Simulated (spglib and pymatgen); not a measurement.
Film: Nb3Ga2, P4/mbm (No. 127), a = b = 6.9209 Å, c = 3.5206 Å, α = β = γ = 90.00°.

Substrate: TiO2, P4₂/mnm (No. 136), a = b = 4.5998 Å, c = 2.9592 Å, α = β = γ = 90.00°; face (100).

**Question.** How well do low-index faces of Nb3Ga2 match TiO2 (100)? Give a small common cell within about 3 % in length and 1 % in angle.

**Answer.** This is not unique; one that fits is lattice matching after Zur and McGill, cells up to 250 Å², about 3 % in length and 1 % in angle, strain as put on the film; geometry alone, chemistry at the interface ignored.

```tsv
film face	film meshes	substrate meshes	area (Å²)	side 1 (Å)	side 2 (Å)	angle (°)	strain 1 (%)	strain 2 (%)
(001)	none	–	–	–	–	–	–	–
(100)	10	18	245.0	13.80	17.76	90.0	-0.3	+0.9
(110)	none	–	–	–	–	–	–	–
(101)	none	–	–	–	–	–	–	–
```

TiO2: The structure is the DFT-relaxed one (GGA, GGA+U or r2SCAN) of Materials Project entry mp-2657.

The structure is the DFT-relaxed one (GGA, GGA+U or r2SCAN) of Materials Project entry mp-11393. (spglib and pymatgen; tolerance 0.01 Å.)
